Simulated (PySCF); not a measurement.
Gas-phase reaction: 2 BS + 3 H2 ⇌ S2 + B2H6

Energies from PySCF (xtb for GFN2), thermal terms from the rigid-rotor harmonic-oscillator model, ideal gas at 1 bar. † marks an energy on the PBE0/def2-TZVP geometry and frequencies; other levels use their own. MP2 and CCSD(T) freeze the core. 6-31G* has spherical d functions here. Open shells (unrestricted): BS (multiplicity 2), S2 (multiplicity 3); the rest are closed-shell singlets. GFN2 has no spin-polarisation term. B3LYP is the form with VWN-RPA correlation. MP2 isn't extrapolated to the basis-set limit. CCSD(T) isn't extrapolated to the basis-set limit. Warning, large T1 diagnostic: BS (CCSD(T)/def2-TZVPP†). Warning, spin contamination: BS (CCSD(T)/def2-TZVPP†, HF/def2-TZVP†, MP2/def2-SVP†).

| level | ΔH°(298 K), kJ |
|---|---|
| B3LYP/6-31G* | -430 |
| B3LYP/def2-TZVP† | [?] |
| CCSD(T)/def2-TZVPP† | [?] |
| GFN2-xTB | -629 |
| HF/def2-TZVP† | [?] |
| M06-2X/def2-TZVP† | -419 |
| MP2/def2-SVP† | -378 |
| PBE/def2-SVP | -443 |
| PBE/def2-TZVP† | [?] |
| PBE0/def2-TZVP | -468 |
| LDA/def2-TZVP† | -552 |

Task: Fill in the missing entries.

Result: 
- B3LYP/def2-TZVP†, ΔH°(298 K), kJ: -429
- CCSD(T)/def2-TZVPP†, ΔH°(298 K), kJ: -404
- HF/def2-TZVP†, ΔH°(298 K), kJ: -351
- PBE/def2-TZVP†, ΔH°(298 K), kJ: -448
